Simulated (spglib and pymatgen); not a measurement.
Space group Fd-3m, origin choice 1 (No. 227); a = 11.356 Å, b = 11.356 Å, c = 11.356 Å, α = 90.00°, β = 90.00°, γ = 90.00°

```
atom  site  symmetry       x       y       z
----  ----  --------  ------  ------  ------
Nb     48f      2.mm  0.0000  0.0000  0.1993
Co     16d      .-3m  0.6250  0.6250  0.6250
Co     32e       .3m  0.4228  0.4228  0.4228
C      16c      .-3m  0.1250  0.1250  0.1250
```

Primitive lattice vectors (Å):
```
0.0000  5.6781  5.6781
5.6781  0.0000  5.6781
5.6781  5.6781  0.0000
```

Give the reciprocal lattice vectors (with 2π) and the volume of the Brillouin zone.

rows in 1/Å:
```
-0.5533   0.5533   0.5533
 0.5533  -0.5533   0.5533
 0.5533   0.5533  -0.5533
```

Zone volume 0.6775 Å⁻³.

Reduce the Γ-centred 4×4×4 Monkhorst–Pack mesh by symmetry and time reversal: how many points are left?

8 of 64.

Coordinates from mp-505601 of the Materials Project (computed, not measured). Analysis: spglib and pymatgen, 0.01 Å.
